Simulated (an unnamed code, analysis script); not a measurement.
# Collinear and non-collinear states of FeGe2

Do the moments of FeGe2 prefer to cant? Several patterns are started on spinors.

Method: PBE, PAW set soft_1, in the unnamed code.

**What experiment says.**

“Frustration-induced diffusive scattering anomaly and dimension change in rm FeGe2” (2021, arxiv:2108.06882) quotes from earlier work for FeGe2, tetragonal Al2Cu type (bulk crystal): moment (ordered moment per Fe atom, in the basal plane) 1.2 μB [literature value quoted in the introduction; measurement temperature not given, exact …].

Report form: the programs' logs are mostly left out.

**1. Set-up**

The structure is tetragonal, space group I4/mcm (No. 140). The conventional cell has a = 5.919 Å, b = 5.919 Å, c = 4.903 Å, α = 90.00°, β = 90.00°, γ = 90.00°. Fe has 2 Fe at 2.45 Å and 8 Ge at 2.55 Å nearest. Nearest to Ge lie 4 Fe at 2.55 Å and 1 Ge at 2.59 Å. Farther neighbours are not listed.

The cell comes from the Materials Project, a database of computed structures, and the real compound, where it exists, may take another one.

The cell of this run holds 12 atoms, 4 of them with a starting moment; values «a cell» refer to the cell of the run in question.

**2. Starting state**

First a free collinear run, to see which state the typed moments lead to.

The input, input.yaml:

```yaml
crystal:
  lattice:
    - [0.0, 0.0, -4.90280602]
    - [0.0, -5.9191131272, 0.0]
    - [-5.9191131272, 0.0, 0.0]
  atoms:
    - { symbol: Fe, position: [0.75, 0.5, 0.5], spin: 2.8 }
    - { symbol: Fe, position: [0.25, 0.0, 0.0], spin: 2.8 }
    - { symbol: Fe, position: [0.25, 0.5, 0.5], spin: 2.8 }
    - { symbol: Fe, position: [0.75, 0.0, 0.0], spin: 2.8 }
    - { symbol: Ge, position: [0.5, 0.34510739, 0.84510739] }
    - { symbol: Ge, position: [0.0, 0.84510739, 0.34510739] }
    - { symbol: Ge, position: [0.5, 0.15489261, 0.34510739] }
    - { symbol: Ge, position: [0.0, 0.65489261, 0.84510739] }
    - { symbol: Ge, position: [0.0, 0.34510739, 0.15489261] }
    - { symbol: Ge, position: [0.5, 0.84510739, 0.65489261] }
    - { symbol: Ge, position: [0.0, 0.15489261, 0.65489261] }
    - { symbol: Ge, position: [0.5, 0.65489261, 0.15489261] }
magnetization:
  spin_polarized: true
kpoints:
  mp_grid: { grid: [6, 4, 4] }
hamiltonian:
  xc: pbe
  pseudopotentials: { kind: paw, paw: { folder: soft_1 } }
scf:
  occupations: { method: fermi_dirac, width: 0.05 }
  max_iter: 120
  convergence: { dr2_threshold: 1.0e-08 }
  lower_state_search: "off"
output:
  write_density: true
  write_potential: true
  elf: true
  volumetric_format: npy
```

The run is started by

```console
$ dft run input.yaml --threads 2 --pin off --max-ram 5632MiB --backend cpu --events-out ev --progress --plain --runs-dir out
```

Elapsed: 58 s, on 2 threads of Arm Neoverse V1, shared host; peak memory 0.91 GiB.

Spin moment in the atom's sphere by atom:

| atom | spin moment in the atom's sphere (μB) |
| --- | --- |
| Fe1 | 1.32 |
| Fe2 | 1.32 |
| Fe3 | 1.32 |
| Fe4 | 1.32 |
| Ge5 | -0.04 |
| Ge6 | -0.04 |
| Ge7 | -0.04 |
| Ge8 | -0.04 |
| Ge9 | -0.04 |
| Ge10 | -0.04 |
| Ge11 | -0.04 |
| Ge12 | -0.04 |

Tables count atoms from 1; parts of the log count from 0.

The run ends ferromagnetic, with a net moment of 4.75 μB a cell. Only this order was typed.

Spin density in the bc plane at fractional x = 0.000, with atoms of Ge within 0.2 Å of it.

Ten even steps from '0' (-1.80 × 1e-2 e/Å³) to '9' (-0.14 × 1e-2 e/Å³), each cell a mean:
```
9865688889961159
7445899889883047
3014899879895345
2146788634777675
5799645520158997
8979414642258998
8997104897557998
7885237989635787
7887557998303898
8999744576206889
7999630145437988
5788753146767763
3555798668986300
6521788989997423
9720499988986568
8942378878864479
```
Columns run along b (5.9 Å), rows up along c (5.9 Å). Atoms in or near the plane, at fractional coordinates: Ge at (0.85, 0.35), Ge at (0.65, 0.85), Ge at (0.35, 0.15), Ge at (0.15, 0.65).

Valence density in the bc plane at fractional x = 0.000, with atoms of Ge within 0.2 Å of it. It is the smooth field of the valence electrons, not physical close to the nuclei.

Ten steps, logarithmic in the rise over the least value, from '_' (0 e/Å³) to '@' (33 e/Å³), each cell a mean:
```
..______________..::==--....__..
________________..**@@%%--..____
__......________::**@@%%==..____
..::==--..______..==**++::______
..++%%##--..____....::..________
::**@@%%==..______..____________
..==**++::..____________________
....::....____....________......
..____________....____..::==--..
..__________________..::++@@%%--
..________......______::**@@@@==
________::==--..______..==**++::
______..++%%%%--..______..::::..
______::**@@@@==..__________..__
____....==****::..______________
..____....::............______..
```
Columns run along b (5.9 Å), rows up along c (5.9 Å). Atoms in or near the plane, at fractional coordinates: Ge at (0.85, 0.35), Ge at (0.65, 0.85), Ge at (0.35, 0.15), Ge at (0.15, 0.65).

ELF in the bc plane at fractional x = 0.000, with atoms of Ge within 0.2 Å of it. It is the smooth field of the valence electrons, not physical close to the nuclei.

Values, 16 rows by 16 columns, each cell a mean:
```
0.31 0.33 0.36 0.37 0.35 0.36 0.47 0.63 0.61 0.46 0.35 0.38 0.48 0.53 0.42 0.32
0.38 0.44 0.45 0.35 0.22 0.16 0.25 0.47 0.48 0.27 0.26 0.22 0.38 0.52 0.46 0.35
0.48 0.54 0.50 0.41 0.27 0.15 0.16 0.36 0.43 0.24 0.39 0.24 0.34 0.46 0.41 0.37
0.49 0.44 0.35 0.35 0.36 0.27 0.22 0.35 0.46 0.36 0.25 0.27 0.37 0.34 0.28 0.36
0.44 0.28 0.25 0.22 0.35 0.41 0.35 0.37 0.50 0.51 0.45 0.40 0.32 0.20 0.17 0.34
0.45 0.24 0.42 0.25 0.35 0.50 0.45 0.36 0.43 0.51 0.49 0.39 0.23 0.13 0.19 0.40
0.54 0.36 0.24 0.28 0.44 0.54 0.44 0.33 0.33 0.37 0.38 0.34 0.27 0.26 0.37 0.56
0.69 0.54 0.45 0.44 0.49 0.48 0.38 0.31 0.30 0.32 0.39 0.44 0.43 0.43 0.51 0.66
0.66 0.56 0.40 0.34 0.36 0.37 0.35 0.32 0.31 0.35 0.48 0.52 0.43 0.35 0.38 0.53
0.51 0.37 0.19 0.17 0.28 0.41 0.46 0.42 0.35 0.39 0.51 0.48 0.28 0.25 0.22 0.38
0.43 0.26 0.13 0.20 0.34 0.46 0.52 0.53 0.42 0.37 0.45 0.43 0.25 0.37 0.25 0.35
0.43 0.27 0.23 0.32 0.37 0.34 0.38 0.48 0.44 0.30 0.30 0.37 0.33 0.25 0.28 0.43
0.44 0.34 0.39 0.40 0.27 0.24 0.22 0.38 0.42 0.25 0.16 0.25 0.37 0.43 0.48 0.52
0.39 0.38 0.49 0.45 0.25 0.39 0.26 0.35 0.46 0.30 0.14 0.16 0.30 0.45 0.51 0.48
0.32 0.37 0.51 0.51 0.36 0.24 0.27 0.46 0.58 0.48 0.30 0.25 0.30 0.37 0.39 0.35
0.30 0.33 0.43 0.50 0.46 0.43 0.48 0.61 0.70 0.58 0.46 0.42 0.44 0.42 0.35 0.31
```
Columns run along b (5.9 Å), rows up along c (5.9 Å). Atoms in or near the plane, at fractional coordinates: Ge at (0.85, 0.35), Ge at (0.65, 0.85), Ge at (0.35, 0.15), Ge at (0.15, 0.65).

**3. Denser mesh**

Levels at the Fermi energy are partly filled, so moments and energy differences can hang on the k-mesh, and the state is solved again on a denser one.

input.yaml, the sections that differ from step 2:

```yaml
crystal:
  lattice:
    - [0.0, 0.0, -4.90280602]
    - [0.0, -5.9191131272, 0.0]
    - [-5.9191131272, 0.0, 0.0]
  atoms:
    - { symbol: Fe, position: [0.75, 0.5, 0.5], spin: 1.32 }
    - { symbol: Fe, position: [0.25, 0.0, 0.0], spin: 1.32 }
    - { symbol: Fe, position: [0.25, 0.5, 0.5], spin: 1.32 }
    - { symbol: Fe, position: [0.75, 0.0, 0.0], spin: 1.32 }
    - { symbol: Ge, position: [0.5, 0.34510739, 0.84510739] }
    - { symbol: Ge, position: [0.0, 0.84510739, 0.34510739] }
    - { symbol: Ge, position: [0.5, 0.15489261, 0.34510739] }
    - { symbol: Ge, position: [0.0, 0.65489261, 0.84510739] }
    - { symbol: Ge, position: [0.0, 0.34510739, 0.15489261] }
    - { symbol: Ge, position: [0.5, 0.84510739, 0.65489261] }
    - { symbol: Ge, position: [0.0, 0.15489261, 0.65489261] }
    - { symbol: Ge, position: [0.5, 0.65489261, 0.15489261] }
kpoints:
  mp_grid: { grid: [8, 7, 7] }
basis:
  ecutwfc: 420.0
checkpoint:
  read: start
  write: ck
  compress: false
  write_wavefunctions: false
  write_every: 100000
# magnetization, hamiltonian, scf: as in step 2
# output: removed
```

The run is started by

```console
$ dft run input.yaml --threads 4 --pin off --max-ram 11264MiB --backend cpu --events-out ev --progress --plain --runs-dir out
```

Wall time 39 s (4 threads); peak memory 1.5 GiB.

Spin moment in the atom's sphere by atom:

| atom | spin moment in the atom's sphere (μB) |
| --- | --- |
| Fe1 | 1.35 |
| Fe2 | 1.35 |
| Fe3 | 1.35 |
| Fe4 | 1.35 |
| Ge5 | -0.04 |
| Ge6 | -0.04 |
| Ge7 | -0.04 |
| Ge8 | -0.04 |
| Ge9 | -0.04 |
| Ge10 | -0.04 |
| Ge11 | -0.04 |
| Ge12 | -0.04 |

The run ends ferromagnetic, with a net moment of 4.89 μB a cell, against 4.75 μB on the first mesh.

Signs and angles in the names of the patterns follow the order of the magnetic atoms in the input, which need not be their order in space.

In the spinor runs that follow the search for lower states is off.

**4. Start: ferro**

The parallel pattern comes first.

input.yaml, the sections that differ from step 3:

```yaml
crystal:
  lattice:
    - [0.0, 0.0, -4.90280602]
    - [0.0, -5.9191131272, 0.0]
    - [-5.9191131272, 0.0, 0.0]
  atoms:
    - { symbol: Fe, position: [0.75, 0.5, 0.5], spin: 1.35, spin_axis: [0.0, 0.0, 1.0] }
    - { symbol: Fe, position: [0.25, 0.0, 0.0], spin: 1.35, spin_axis: [0.0, 0.0, 1.0] }
    - { symbol: Fe, position: [0.25, 0.5, 0.5], spin: 1.35, spin_axis: [0.0, 0.0, 1.0] }
    - { symbol: Fe, position: [0.75, 0.0, 0.0], spin: 1.35, spin_axis: [0.0, 0.0, 1.0] }
    - { symbol: Ge, position: [0.5, 0.34510739, 0.84510739] }
    - { symbol: Ge, position: [0.0, 0.84510739, 0.34510739] }
    - { symbol: Ge, position: [0.5, 0.15489261, 0.34510739] }
    - { symbol: Ge, position: [0.0, 0.65489261, 0.84510739] }
    - { symbol: Ge, position: [0.0, 0.34510739, 0.15489261] }
    - { symbol: Ge, position: [0.5, 0.84510739, 0.65489261] }
    - { symbol: Ge, position: [0.0, 0.15489261, 0.65489261] }
    - { symbol: Ge, position: [0.5, 0.65489261, 0.15489261] }
magnetization:
  noncollinear: true
# kpoints, hamiltonian, scf, basis: as in step 3
# checkpoint: removed
```

The run is started by

```console
$ dft run input.yaml --threads 2 --pin off --max-ram 5632MiB --backend cpu --events-out ev --progress --plain --runs-dir out
```

It took 9.3 min on 2 threads; peak memory 3 GiB.

It ends ferromagnetic; the largest site carries 1.35 μB.

Spin moment in the atom's sphere by atom:

| atom | x (μB) | y (μB) | z (μB) | size |
| --- | --- | --- | --- | --- |
| Fe1 | 0.00 | 0.00 | 1.35 | 1.35 |
| Fe2 | 0.00 | 0.00 | 1.35 | 1.35 |
| Fe3 | 0.00 | 0.00 | 1.35 | 1.35 |
| Fe4 | 0.00 | 0.00 | 1.35 | 1.35 |
| Ge5 | 0.00 | 0.00 | -0.04 | 0.04 |
| Ge6 | 0.00 | 0.00 | -0.04 | 0.04 |
| Ge7 | 0.00 | 0.00 | -0.04 | 0.04 |
| Ge8 | 0.00 | 0.00 | -0.04 | 0.04 |
| Ge9 | 0.00 | 0.00 | -0.04 | 0.04 |
| Ge10 | 0.00 | 0.00 | -0.04 | 0.04 |
| Ge11 | 0.00 | 0.00 | -0.04 | 0.04 |
| Ge12 | 0.00 | 0.00 | -0.04 | 0.04 |

**5. Start: tetrahedral**

A symmetric pattern; a run keeps it where it is stationary.

input.yaml, the sections that differ from step 4:

```yaml
crystal:
  lattice:
    - [0.0, 0.0, -4.90280602]
    - [0.0, -5.9191131272, 0.0]
    - [-5.9191131272, 0.0, 0.0]
  atoms:
    - { symbol: Fe, position: [0.75, 0.5, 0.5], spin: 1.35, spin_axis: [0.57735, 0.57735, 0.57735] }
    - { symbol: Fe, position: [0.25, 0.0, 0.0], spin: 1.35, spin_axis: [0.57735, -0.57735, -0.57735] }
    - { symbol: Fe, position: [0.25, 0.5, 0.5], spin: 1.35, spin_axis: [-0.57735, 0.57735, -0.57735] }
    - { symbol: Fe, position: [0.75, 0.0, 0.0], spin: 1.35, spin_axis: [-0.57735, -0.57735, 0.57735] }
    - { symbol: Ge, position: [0.5, 0.34510739, 0.84510739] }
    - { symbol: Ge, position: [0.0, 0.84510739, 0.34510739] }
    - { symbol: Ge, position: [0.5, 0.15489261, 0.34510739] }
    - { symbol: Ge, position: [0.0, 0.65489261, 0.84510739] }
    - { symbol: Ge, position: [0.0, 0.34510739, 0.15489261] }
    - { symbol: Ge, position: [0.5, 0.84510739, 0.65489261] }
    - { symbol: Ge, position: [0.0, 0.15489261, 0.65489261] }
    - { symbol: Ge, position: [0.5, 0.65489261, 0.15489261] }
output:
  write_density: true
  write_potential: true
  elf: true
  volumetric_format: npy
# kpoints, hamiltonian, scf, basis, magnetization: as in step 4
```

Elapsed: 12 min, on 2 threads; peak memory 3 GiB; 25 min of CPU time.

It ends antiferromagnetic; the largest site carries 1.52 μB.

Spin moment in the atom's sphere by atom:

| atom | x (μB) | y (μB) | z (μB) | size |
| --- | --- | --- | --- | --- |
| Fe1 | 0.00 | 1.52 | 0.00 | 1.52 |
| Fe2 | 0.00 | -1.52 | 0.00 | 1.52 |
| Fe3 | 0.00 | 1.52 | 0.00 | 1.52 |
| Fe4 | 0.00 | -1.52 | 0.00 | 1.52 |
| Ge5 | 0.00 | 0.00 | 0.00 | 0.00 |
| Ge6 | 0.00 | 0.00 | 0.00 | 0.00 |
| Ge7 | 0.00 | 0.00 | 0.00 | 0.00 |
| Ge8 | 0.00 | 0.00 | 0.00 | 0.00 |
| Ge9 | 0.00 | 0.00 | 0.00 | 0.00 |
| Ge10 | 0.00 | 0.00 | 0.00 | 0.00 |
| Ge11 | 0.00 | 0.00 | 0.00 | 0.00 |
| Ge12 | 0.00 | 0.00 | 0.00 | 0.00 |

**6. Start: collinear +-+-**

input.yaml, the sections that differ from step 5:

```yaml
crystal:
  lattice:
    - [0.0, 0.0, -4.90280602]
    - [0.0, -5.9191131272, 0.0]
    - [-5.9191131272, 0.0, 0.0]
  atoms:
    - { symbol: Fe, position: [0.75, 0.5, 0.5], spin: 1.35, spin_axis: [0.0, 0.0, 1.0] }
    - { symbol: Fe, position: [0.25, 0.0, 0.0], spin: 1.35, spin_axis: [0.0, 0.0, -1.0] }
    - { symbol: Fe, position: [0.25, 0.5, 0.5], spin: 1.35, spin_axis: [0.0, 0.0, 1.0] }
    - { symbol: Fe, position: [0.75, 0.0, 0.0], spin: 1.35, spin_axis: [0.0, 0.0, -1.0] }
    - { symbol: Ge, position: [0.5, 0.34510739, 0.84510739] }
    - { symbol: Ge, position: [0.0, 0.84510739, 0.34510739] }
    - { symbol: Ge, position: [0.5, 0.15489261, 0.34510739] }
    - { symbol: Ge, position: [0.0, 0.65489261, 0.84510739] }
    - { symbol: Ge, position: [0.0, 0.34510739, 0.15489261] }
    - { symbol: Ge, position: [0.5, 0.84510739, 0.65489261] }
    - { symbol: Ge, position: [0.0, 0.15489261, 0.65489261] }
    - { symbol: Ge, position: [0.5, 0.65489261, 0.15489261] }
# kpoints, hamiltonian, scf, basis, magnetization: as in step 5
# output: removed
```

It took 8.9 min on 2 threads; peak memory 3 GiB.

It ends antiferromagnetic; the largest site carries 1.52 μB.

Spin moment in the atom's sphere by atom:

| atom | x (μB) | y (μB) | z (μB) | size |
| --- | --- | --- | --- | --- |
| Fe1 | 0.00 | 0.00 | 1.52 | 1.52 |
| Fe2 | 0.00 | 0.00 | -1.52 | 1.52 |
| Fe3 | 0.00 | 0.00 | 1.52 | 1.52 |
| Fe4 | 0.00 | 0.00 | -1.52 | 1.52 |
| Ge5 | 0.00 | 0.00 | 0.00 | 0.00 |
| Ge6 | 0.00 | 0.00 | 0.00 | 0.00 |
| Ge7 | 0.00 | 0.00 | 0.00 | 0.00 |
| Ge8 | 0.00 | 0.00 | 0.00 | 0.00 |
| Ge9 | 0.00 | 0.00 | 0.00 | 0.00 |
| Ge10 | 0.00 | 0.00 | 0.00 | 0.00 |
| Ge11 | 0.00 | 0.00 | 0.00 | 0.00 |
| Ge12 | 0.00 | 0.00 | 0.00 | 0.00 |

**7. Start: 90 degrees in a plane**

input.yaml, the sections that differ from step 6:

```yaml
crystal:
  lattice:
    - [0.0, 0.0, -4.90280602]
    - [0.0, -5.9191131272, 0.0]
    - [-5.9191131272, 0.0, 0.0]
  atoms:
    - { symbol: Fe, position: [0.75, 0.5, 0.5], spin: 1.35, spin_axis: [1.0, 0.0, 0.0] }
    - { symbol: Fe, position: [0.25, 0.0, 0.0], spin: 1.35, spin_axis: [0.0, 1.0, 0.0] }
    - { symbol: Fe, position: [0.25, 0.5, 0.5], spin: 1.35, spin_axis: [-1.0, 0.0, 0.0] }
    - { symbol: Fe, position: [0.75, 0.0, 0.0], spin: 1.35, spin_axis: [0.0, -1.0, 0.0] }
    - { symbol: Ge, position: [0.5, 0.34510739, 0.84510739] }
    - { symbol: Ge, position: [0.0, 0.84510739, 0.34510739] }
    - { symbol: Ge, position: [0.5, 0.15489261, 0.34510739] }
    - { symbol: Ge, position: [0.0, 0.65489261, 0.84510739] }
    - { symbol: Ge, position: [0.0, 0.34510739, 0.15489261] }
    - { symbol: Ge, position: [0.5, 0.84510739, 0.65489261] }
    - { symbol: Ge, position: [0.0, 0.15489261, 0.65489261] }
    - { symbol: Ge, position: [0.5, 0.65489261, 0.15489261] }
# kpoints, hamiltonian, scf, basis, magnetization: as in step 6
```

Elapsed: 12 min, on 2 threads; peak memory 3.1 GiB.

It ends antiferromagnetic; the largest site carries 1.09 μB.

(Continued in part 2 of 2.)

[Logs and program files are shortened in this print: banners, set-up blocks, solver, clock and traceback lines can be left out without a mark of their own.]

[Logs are printed without paths, hosts, clocks, repeated set-up lines and the standing remarks that a program may print on its own settings, such as how far it seeks lower states.]

[Hosts, paths, dates, database ids (printed as entryN), source tags and the programs' standing remarks are cut or masked in the printed files.]
